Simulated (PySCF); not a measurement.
Computed shifts of a molecule C₄H₅BO₂, PBE/pcSseg-1 run with PySCF, GIAO, gas phase, equivalent atoms averaged, in ppm (number of nuclei): ¹³C: 237.2 (1), 161.6 (1), 143.2 (1), 106.0 (1). ¹H: 7.30 (2), 7.05 (1), 5.90 (2). References: ¹³C against TMS (σ = 182.0 ppm); ¹¹B against BF3 (σ = 83.9 ppm); ¹⁷O against H2O (σ = 334.3 ppm); ¹H against TMS (σ = 31.49 ppm), references at their B3LYP-D3(BJ)/def2-TZVP geometries, non-relativistic. Geometry: PBE-D3(BJ)/def2-SVP. The values are those of a single conformer.

Task: Pick the molecule that these values belong to.
A) O=C[C@@H]1C=CB1O
B) C#CB(O)OC=C
C) CB1C(=O)CC1=O
D) C=CB1OCC1=O

Result: D, C=CB1OCC1=O
